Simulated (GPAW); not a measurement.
# 1 ML Cr on Ir(001), 2 substrate layers: a ladder in the plane-wave cutoff, part 2 of 2

Aim: see how far moments and order energies of 1 ML Cr on Ir(001), 2 substrate layers move with the plane-wave cutoff, and what each rung costs.

GPAW 26.7.0; revPBE; plane waves with GPAW's PAW setups, scalar-relativistic.

So far, largest spin moment in the augmentation sphere (μB): step 2 (rung 1 (250 eV), start ferro +) 3.10; step 4 (rung 2 (325 eV), start ferro +) 3.12; step 5 (rung 2 (325 eV), start antiferro q=(0,1/2,0) +-) 2.95; step 6 (rung 3 (400 eV), start ferro +) 3.13; step 7 (rung 3 (400 eV), start antiferro q=(0,1/2,0) +-) 2.96.

**8. Rung 4 (500 eV), start ferro +**

order1.py

```python
import json
import numpy as np
from ase import Atoms
from ase.parallel import paropen, parprint
from gpaw import GPAW

atoms = Atoms(['Ir', 'Ir', 'Cr'],
    cell=[[2.709068, 0.0, 0.0],
         [0.0, 2.709068, 0.0],
         [0.0, 0.0, 17.724258]],
    scaled_positions=[[0.0, 0.0, 0.394939],
         [0.5, 0.5, 0.503017],
         [0.0, 0.0, 0.605061]],
    pbc=True,
    magmoms=[0.0, 0.0, 2.5])
atoms.calc = GPAW(mode={'name': 'pw', 'ecut': 500},
    xc='revPBE',
    kpts={'size': (10, 10, 1), 'gamma': True},
    occupations={'name': 'fermi-dirac', 'width': 0.05},
    convergence={'density': 1e-05, 'energy': 1e-05},
    maxiter=200,
    symmetry={'tolerance': 1e-4},
    txt='order1.txt')
e = atoms.get_potential_energy(force_consistent=True)
res = {'free_energy': e, 'energy_sigma0': atoms.get_potential_energy(), 'fermi_energy': atoms.calc.get_fermi_level()}
res['moments'] = atoms.get_magnetic_moments().tolist()
res['total'] = atoms.get_magnetic_moment()
parprint('site moments (muB):', np.round(res['moments'], 3))
parprint(f"total moment: {res['total']:.3f} muB")
parprint(f'free energy: {e:.6f} eV')
atoms.calc.write('order1.gpw')
with paropen('results.json', 'w') as f:
    json.dump(res, f)
```

The run is started by

```bash
$ OMP_NUM_THREADS=1 mpirun -n 2 gpaw python order1.py > order1.log
```

Output:

```text
site moments (muB): [ 0.021 -0.047  3.13 ]
total moment: 3.836 muB
free energy: -24.227156 eV

--- order1.txt ---
Input parameters:
  mode=PW(ecut=500),
  convergence={'density': 1e-05, 'energy': 1e-05},
  kpts=MonkhorstPack(size=(10, 10, 1), gamma=True),
  maxiter=200,
  occupations=Occupations(name='fermi-dirac', width=0.05),
  symmetry=Symmetry(tolerance=0.0001),
  xc=XC(name='revPBE')

[...]
|         14 |        -0.922 |     1.000 |         0.863 |     1.000 |
[...]
|         23 |         2.179 |     0.000 |         3.984 |     0.000 |
|         24 |         2.611 |     0.000 |         4.383 |     0.000 |
|         25 |         5.069 |     0.000 |         5.513 |     0.000 |
|        ... |               |           |               |           |
|         27 |         7.148 |     0.000 |         7.443 |     0.000 |

No gap
No difference between direct/indirect transitions

[key lines of the parts left out:]
Free energy:     -24.227156
Converged in 31 steps
dipole moment: (-16.297034, -16.297034, 0.119243)  # |e|*Ang
Fermi level: 1.243
```

Run time: 2.2 min. Hardware: 2 MPI ranks of Arm Neoverse N1, shared host; peak memory 0.48 GiB.

Numbers from this step:

```yaml
magnetization: 3.836 μB
final_state: ferromagnetic
largest_moment: 3.130 μB
```

The largest moment is that of rung 3, at 1.2 times its CPU time.

**9. Rung 4 (500 eV), start antiferro q=(0,1/2,0) +-**

order2.py

```python
import json
import numpy as np
from ase import Atoms
from ase.parallel import paropen, parprint
from gpaw import GPAW

atoms = Atoms(['Ir', 'Ir', 'Ir', 'Ir', 'Cr', 'Cr'],
    cell=[[2.709068, 0.0, 0.0],
         [0.0, 5.418136, 0.0],
         [0.0, 0.0, 17.724258]],
    scaled_positions=[[0.0, 0.0, 0.394939],
         [0.0, 0.5, 0.394939],
         [0.5, 0.25, 0.503017],
         [0.5, 0.75, 0.503017],
         [0.0, 0.0, 0.605061],
         [0.0, 0.5, 0.605061]],
    pbc=True,
    magmoms=[0.0, 0.0, 0.0, 0.0, 2.5, -2.5])
atoms.calc = GPAW(mode={'name': 'pw', 'ecut': 500},
    xc='revPBE',
    kpts={'size': (10, 5, 1), 'gamma': True},
    occupations={'name': 'fermi-dirac', 'width': 0.05},
    convergence={'density': 1e-05, 'energy': 1e-05},
    maxiter=200,
    symmetry={'tolerance': 1e-4},
    txt='order2.txt')
e = atoms.get_potential_energy(force_consistent=True)
res = {'free_energy': e, 'energy_sigma0': atoms.get_potential_energy(), 'fermi_energy': atoms.calc.get_fermi_level()}
res['moments'] = atoms.get_magnetic_moments().tolist()
res['total'] = atoms.get_magnetic_moment()
parprint('site moments (muB):', np.round(res['moments'], 3))
parprint(f"total moment: {res['total']:.3f} muB")
parprint(f'free energy: {e:.6f} eV')
atoms.calc.write('order2.gpw')
with paropen('results.json', 'w') as f:
    json.dump(res, f)
```

The run is started by

```bash
$ OMP_NUM_THREADS=1 mpirun -n 2 gpaw python order2.py > order2.log
```

Output:

```text
site moments (muB): [ 0.298 -0.298  0.     0.     2.965 -2.965]
total moment: -0.000 muB
free energy: -48.783134 eV

--- order2.txt ---
Input parameters:
  mode=PW(ecut=500),
  convergence={'density': 1e-05, 'energy': 1e-05},
  kpts=MonkhorstPack(size=(10, 5, 1), gamma=True),
  maxiter=200,
  occupations=Occupations(name='fermi-dirac', width=0.05),
  symmetry=Symmetry(tolerance=0.0001),
  xc=XC(name='revPBE')

[...]
|         30 |        -0.008 |     1.000 |        -0.008 |     1.000 |
[...]
|         40 |         1.870 |     0.000 |         1.870 |     0.000 |
|         41 |         1.970 |     0.000 |         1.971 |     0.000 |
|         42 |         2.280 |     0.000 |         2.280 |     0.000 |
|        ... |               |           |               |           |
|         47 |         3.989 |     0.000 |         3.989 |     0.000 |

No gap
No difference between direct/indirect transitions

[key lines of the parts left out:]
Free energy:     -48.783134
Converged in 30 steps
dipole moment: (-32.631699, -32.631678, 0.180468)  # |e|*Ang
Fermi level: 0.948
```

The job ended after 6.9 min (2 MPI ranks; peak memory 0.74 GiB; 14 min of CPU time).

Numbers from this step:

* magnetization: 0 μB
* final state: antiferromagnetic
* largest moment: 2.965 μB

This start lies -164.4 meV a seeded atom from the first, a change of -0.0 meV since rung 3; its largest moment is 2.97 μB.

**10. Rung 5 (650 eV), start ferro +**

order1.py is the script of step 8 with these lines changed:

```diff
@@ -15,3 +15,3 @@
     magmoms=[0.0, 0.0, 2.5])
-atoms.calc = GPAW(mode={'name': 'pw', 'ecut': 500},
+atoms.calc = GPAW(mode={'name': 'pw', 'ecut': 650},
     xc='revPBE',
```

The run is started by

```bash
$ OMP_NUM_THREADS=1 mpirun -n 2 gpaw python order1.py > order1.log
```

Output:

```text
site moments (muB): [ 0.021 -0.047  3.133]
total moment: 3.837 muB
free energy: -24.259081 eV

--- order1.txt ---
Input parameters:
  mode=PW(ecut=650),
  convergence={'density': 1e-05, 'energy': 1e-05},
  kpts=MonkhorstPack(size=(10, 10, 1), gamma=True),
  maxiter=200,
  occupations=Occupations(name='fermi-dirac', width=0.05),
  symmetry=Symmetry(tolerance=0.0001),
  xc=XC(name='revPBE')

[...]
|         14 |        -0.921 |     1.000 |         0.863 |     0.999 |
[...]
|         23 |         2.179 |     0.000 |         3.984 |     0.000 |
|         24 |         2.611 |     0.000 |         4.383 |     0.000 |
|         25 |         5.066 |     0.000 |         5.514 |     0.000 |
|        ... |               |           |               |           |
|         27 |         7.151 |     0.000 |         7.448 |     0.000 |

No gap
No difference between direct/indirect transitions

[key lines of the parts left out:]
Free energy:     -24.259081
Converged in 31 steps
dipole moment: (-16.298294, -16.298294, 0.119345)  # |e|*Ang
Fermi level: 1.243
```

It took 3 min on 2 MPI ranks; peak memory 0.57 GiB; 6 min of CPU time.

Numbers from this step:

* magnetization: 3.837 μB
* final state: ferromagnetic
* largest moment: 3.133 μB

The largest moment is that of rung 4, at 1.4 times its CPU time.

**11. Rung 5 (650 eV), start antiferro q=(0,1/2,0) +-**

order2.py is the script of step 9 with these lines changed:

```diff
@@ -18,3 +18,3 @@
     magmoms=[0.0, 0.0, 0.0, 0.0, 2.5, -2.5])
-atoms.calc = GPAW(mode={'name': 'pw', 'ecut': 500},
+atoms.calc = GPAW(mode={'name': 'pw', 'ecut': 650},
     xc='revPBE',
```

The run is started by

```bash
$ OMP_NUM_THREADS=1 mpirun -n 2 gpaw python order2.py > order2.log
```

Output:

```text
site moments (muB): [ 0.298 -0.298  0.     0.     2.968 -2.968]
total moment: 0.000 muB
free energy: -48.846799 eV

--- order2.txt ---
Input parameters:
  mode=PW(ecut=650),
  convergence={'density': 1e-05, 'energy': 1e-05},
  kpts=MonkhorstPack(size=(10, 5, 1), gamma=True),
  maxiter=200,
  occupations=Occupations(name='fermi-dirac', width=0.05),
  symmetry=Symmetry(tolerance=0.0001),
  xc=XC(name='revPBE')

[...]
|         30 |        -0.008 |     1.000 |        -0.008 |     1.000 |
[...]
|         40 |         1.870 |     0.000 |         1.870 |     0.000 |
|         41 |         1.971 |     0.000 |         1.971 |     0.000 |
|         42 |         2.281 |     0.000 |         2.281 |     0.000 |
|        ... |               |           |               |           |
|         47 |         3.989 |     0.000 |         3.989 |     0.000 |

No gap
No difference between direct/indirect transitions

[key lines of the parts left out:]
Free energy:     -48.846799
Converged in 29 steps
dipole moment: (-32.634255, -32.634222, 0.180683)  # |e|*Ang
Fermi level: 0.949
```

Elapsed: 8.8 min, on 2 MPI ranks; peak memory 0.96 GiB; 18 min of CPU time.

Numbers from this step:

| Quantity | Value |
| --- | --- |
| magnetization | 0 μB |
| final state | antiferromagnetic |
| largest moment | 2.968 μB |

This start lies -164.3 meV a seeded atom from the first, a change of +0.1 meV since rung 4; its largest moment is 2.97 μB.

**12. Rung 6 (800 eV), start ferro +**

order1.py is the script of step 10 with these lines changed:

```diff
@@ -15,3 +15,3 @@
     magmoms=[0.0, 0.0, 2.5])
-atoms.calc = GPAW(mode={'name': 'pw', 'ecut': 650},
+atoms.calc = GPAW(mode={'name': 'pw', 'ecut': 800},
     xc='revPBE',
```

The run is started by

```bash
$ OMP_NUM_THREADS=1 mpirun -n 2 gpaw python order1.py > order1.log
```

Output:

```text
site moments (muB): [ 0.021 -0.047  3.135]
total moment: 3.838 muB
free energy: -24.278755 eV

--- order1.txt ---
Input parameters:
  mode=PW(ecut=800),
  convergence={'density': 1e-05, 'energy': 1e-05},
  kpts=MonkhorstPack(size=(10, 10, 1), gamma=True),
  maxiter=200,
  occupations=Occupations(name='fermi-dirac', width=0.05),
  symmetry=Symmetry(tolerance=0.0001),
  xc=XC(name='revPBE')

[...]
|         14 |        -0.922 |     1.000 |         0.863 |     0.999 |
[...]
|         23 |         2.178 |     0.000 |         3.985 |     0.000 |
|         24 |         2.611 |     0.000 |         4.383 |     0.000 |
|         25 |         5.065 |     0.000 |         5.518 |     0.000 |
|        ... |               |           |               |           |
|         27 |         7.154 |     0.000 |         7.456 |     0.000 |

No gap
No difference between direct/indirect transitions

[key lines of the parts left out:]
Free energy:     -24.278755
Converged in 34 steps
dipole moment: (-16.297923, -16.297923, 0.119400)  # |e|*Ang
Fermi level: 1.243
```

Run time: 5.8 min. Hardware: 2 MPI ranks; peak memory 0.68 GiB.

Numbers from this step:

| Item | Value |
| --- | --- |
| magnetization | 3.838 μB |
| final state | ferromagnetic |
| largest moment | 3.135 μB |

The largest moment is that of rung 5, at 1.9 times its CPU time.

**13. Rung 6 (800 eV), start antiferro q=(0,1/2,0) +-**

order2.py is the script of step 11 with these lines changed:

```diff
@@ -18,3 +18,3 @@
     magmoms=[0.0, 0.0, 0.0, 0.0, 2.5, -2.5])
-atoms.calc = GPAW(mode={'name': 'pw', 'ecut': 650},
+atoms.calc = GPAW(mode={'name': 'pw', 'ecut': 800},
     xc='revPBE',
```

The run is started by

```bash
$ OMP_NUM_THREADS=1 mpirun -n 2 gpaw python order2.py > order2.log
```

Output:

```text
site moments (muB): [ 0.298 -0.298  0.     0.     2.97  -2.97 ]
total moment: 0.000 muB
free energy: -48.885830 eV

--- order2.txt ---
Input parameters:
  mode=PW(ecut=800),
  convergence={'density': 1e-05, 'energy': 1e-05},
  kpts=MonkhorstPack(size=(10, 5, 1), gamma=True),
  maxiter=200,
  occupations=Occupations(name='fermi-dirac', width=0.05),
  symmetry=Symmetry(tolerance=0.0001),
  xc=XC(name='revPBE')

[...]
|         30 |        -0.008 |     1.000 |        -0.008 |     1.000 |
[...]
|         40 |         1.870 |     0.000 |         1.870 |     0.000 |
|         41 |         1.971 |     0.000 |         1.971 |     0.000 |
|         42 |         2.281 |     0.000 |         2.281 |     0.000 |
|        ... |               |           |               |           |
|         47 |         3.989 |     0.000 |         3.989 |     0.000 |

No gap
No difference between direct/indirect transitions

[key lines of the parts left out:]
Free energy:     -48.885830
Converged in 28 steps
dipole moment: (-32.633473, -32.633438, 0.180808)  # |e|*Ang
Fermi level: 0.949
```

The job ended after 15 min (2 MPI ranks; peak memory 1.2 GiB).

This step gave:

```yaml
magnetization: 0 μB
final_state: antiferromagnetic
largest_moment: 2.970 μB
```

This start lies -164.2 meV a seeded atom from the first, a change of +0.2 meV since rung 5; its largest moment is 2.97 μB.

**14. An attempt with other settings**

A slip in the input shows what the program catches and what it lets pass.

run.py

```python
import json
import numpy as np
from ase import Atoms
from ase.parallel import paropen, parprint
from gpaw import GPAW

atoms = Atoms(['Ir', 'Ir', 'Cr'],
    cell=[[2.709068, 0.0, 0.0],
         [0.0, 2.709068, 0.0],
         [0.0, 0.0, 17.724258]],
    scaled_positions=[[0.0, 0.0, 0.394939],
         [0.5, 0.5, 0.503017],
         [0.0, 0.0, 0.605061]],
    pbc=True,
    magmoms=[0.0, 0.0, 2.5])
atoms.calc = GPAW(mode={'name': 'pw', 'ecut': 550},
    xc='revPBE',
    kpts={'size': (10, 10, 1), 'gamma': True},
    occupations={'name': 'fermi-dirac', 'width': 0.05},
    convergence={'density': 1e-05, 'energy': 1e-05},
    maxiter=50,
    mixer={'name': 'pulay', 'beta': 0.002, 'nmaxold': 1, 'weight': 100},
    symmetry={'tolerance': 1e-4},
    txt='run.txt')
e = atoms.get_potential_energy(force_consistent=True)
res = {'free_energy': e, 'energy_sigma0': atoms.get_potential_energy(), 'fermi_energy': atoms.calc.get_fermi_level()}
res['moments'] = atoms.get_magnetic_moments().tolist()
res['total'] = atoms.get_magnetic_moment()
parprint('site moments (muB):', np.round(res['moments'], 3))
parprint(f"total moment: {res['total']:.3f} muB")
parprint(f'free energy: {e:.6f} eV')
atoms.calc.write('run.gpw')
with paropen('results.json', 'w') as f:
    json.dump(res, f)
```

The run is started by

```bash
$ OMP_NUM_THREADS=1 mpirun -n 2 gpaw python run.py > run.log
```

Output:

```text
Input parameters:
  mode=PW(ecut=550),
  convergence={'density': 1e-05, 'energy': 1e-05},
  kpts=MonkhorstPack(size=(10, 10, 1), gamma=True),
  maxiter=50,
  mixer=Pulay(name='pulay', nmaxold=1, beta=0.002, weight=100, sigma=0.015, g_ss=None),
  occupations=Occupations(name='fermi-dirac', width=0.05),
  symmetry=Symmetry(tolerance=0.0001),
  xc=XC(name='revPBE')

Diagonalizing LCAO Hamiltonian
Converting LCAO to pw mode
   .------.
  /|      |
 * |      |
 | |      |
 | |      |
 | |      |
 | |      |
 | |      |
[...]
Cr|      |
 | |  Ir  |
[...]
Ir|      |
[...]
| |      |
 | |      |
 | |      |
 | |      |
 | .------.
 |/      /
 *------*

Atoms  # Å, Bohr magnetons
|   | symbol |        x |        y |         z |    initial magnetic moments |
|---|--------|----------|----------|-----------|-----------------------------|
| 0 |     Ir | 0.000000 | 0.000000 |  7.000001 | ( 0.0000,  0.0000,  0.0000) |
| 1 |     Ir | 1.354534 | 1.354534 |  8.915603 | ( 0.0000,  0.0000,  0.0000) |
| 2 |     Cr | 0.000000 | 0.000000 | 10.724257 | ( 0.0000,  0.0000,  2.5000) |

Number of symmetries: 8

BZ-sampling:
  Number of BZ points: 100
  Number of IBZ points: 21

  Monkhorst-Pack size: [10, 10, 1]
  Monkhorst-Pack shift: [0.05, 0.05, 0.0]

Plane wave coefficients: 3840
Cutoff: 550.0 eV

Spin-components: 2 (collinear spins)
Bands:           28
Projectors:      18
Spin-degeneracy: 1
Datatype:        complex128

Parallelization:
  kpt:    2
  domain: 1
  band:   1

Density:
  Valence electrons: 36.0
  Components: 2
  Grid points: [15 15 96]
  Charge: 0.0  # |e|

Potential:
  Grid points: [15 15 96]

[... setups left out ...]
Reference energy: -997575.776446  # eV

convergence criteria:
- Maximum integral of absolute [dens]ity change: 1e-05 electrons / valence electron
- Maximum [total energy] change in last 3 cyles: 1e-05 eV / valence electron
- Maximum integral of absolute [eigenst]ate change: 4e-08 eV^2 / valence electron
maximum number of iterations: 50

SCF iterations
|iter     |      energy | eigst |  dens |  magmom |
|---------|-------------|-------|-------|---------|
|iter:   1|       0s |  -30.454050 | +0.24 |       |  +2.4834|
|iter:   2|       5s |  -29.079416 | -1.41 | -0.60 |  +2.4813|
|iter:   3|       9s |  -27.996415 | -2.25 | -0.65 |  +2.4796|
|iter:   4|      14s |  -27.195145 | -2.82 | -0.70 |  +2.4783|
|iter:   5|      19s |  -26.593392 | -3.22 | -0.74 |  +2.4771|
|iter:   6|      24s |  -26.137244 | -3.45 | -0.77 |  +2.4762|
[...]
[... 29 iterations left out ...]
[...]
|iter:  46|     213s |  -24.371616 | -5.40 | -1.14 |  +2.4701|
|iter:  47|     218s |  -24.364859 | -5.40 | -1.14 |  +2.4701|
|iter:  48|     223s |  -24.358214 | -5.40 | -1.14 |  +2.4701|
|iter:  49|     227s |  -24.351679 | -5.41 | -1.14 |  +2.4701|
```

Elapsed: 4 min, on 2 MPI ranks; peak memory 0.48 GiB.

The run was cut off at its time limit.

The fault put into the input: mixing far too weak.

Each cycle moves so little that the limit comes first; a larger step or a mixer with history is the cure.

**15. The rungs together**

Ladder, by row:

```tsv
rung	cutoff (eV)	state from the first start	state from the second start	second less first (meV a seeded atom)	moment, first (μB)	moment, second (μB)	CPU time (s)
1	250	ferromagnetic	antiferromagnetic	-166.7	3.102	2.937	432.5
2	325	ferromagnetic	antiferromagnetic	-164	3.12	2.954	643
3	400	ferromagnetic	antiferromagnetic	-164.4	3.129	2.964	852.4
4	500	ferromagnetic	antiferromagnetic	-164.4	3.13	2.965	1091
5	650	ferromagnetic	antiferromagnetic	-164.3	3.133	2.968	1417
6	800	ferromagnetic	antiferromagnetic	-164.2	3.135	2.97	2453
```

**16. Outcome**

```json
{
 "range of the moment in the table, second start": "2.94 to 2.97 μB",
 "range of CPU time": "7.2 min to 41 min",
 "range of the energy difference": "-167 to -164 meV a seeded atom",
 "first rung from which all stay within 8.2 meV of the last": "1"
}
```

From rung 1 on the result stays within 2.6 meV of the last rung, inside the margin of 8.2 meV set for it, at 18 % of the last rung's cost. The second start ends lower on every rung of the table; whether functional and cell give the true order is another question.

[Logs and program files are shortened in this print: banners, set-up blocks, solver, clock and traceback lines can be left out without a mark of their own.]

[Logs are printed without paths, hosts, clocks, repeated set-up lines and the standing remarks that a program may print on its own settings, such as how far it seeks lower states.]

[Hosts, paths, dates, database ids (printed as entryN), source tags and the programs' standing remarks are cut or masked in the printed files.]

[Where a cell is said to come from a database of computed structures, the database is the Materials Project.]
